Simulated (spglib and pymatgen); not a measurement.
Space group P4/nmm, origin choice 1 (No. 129); a = b = 3.354 Å, c = 7.315 Å, α = β = γ = 90.00°

```
atom  site  symmetry       x       y       z
----  ----  --------  ------  ------  ------
Sc      2c       4mm  0.5000  0.0000  0.3484
Fe      2a      -4m2  0.0000  0.0000  0.0000
C       2c       4mm  0.0000  0.5000  0.1565
C       2c       4mm  0.0000  0.5000  0.3499
```

### Question
Describe the stacking of atomic layers parallel to (100) and the surface mesh of an ideal cut.

### Answer
Surface mesh 3.354 Å × 7.315 Å, angle 90.0°, area 24.54 Å². The stacking repeats (up to a lateral shift) every 3.354 Å. Layers (atoms within 0.1 Å grouped), per mesh:

```csv
layer,height (Å),atoms,gap to next (Å)
1,0.00,C2 Fe Sc,1.68
2,1.68,C2 Fe Sc,1.68
```

Structure: Materials Project mp-1080113, relaxed with DFT. (spglib and pymatgen; tolerance 0.01 Å.)
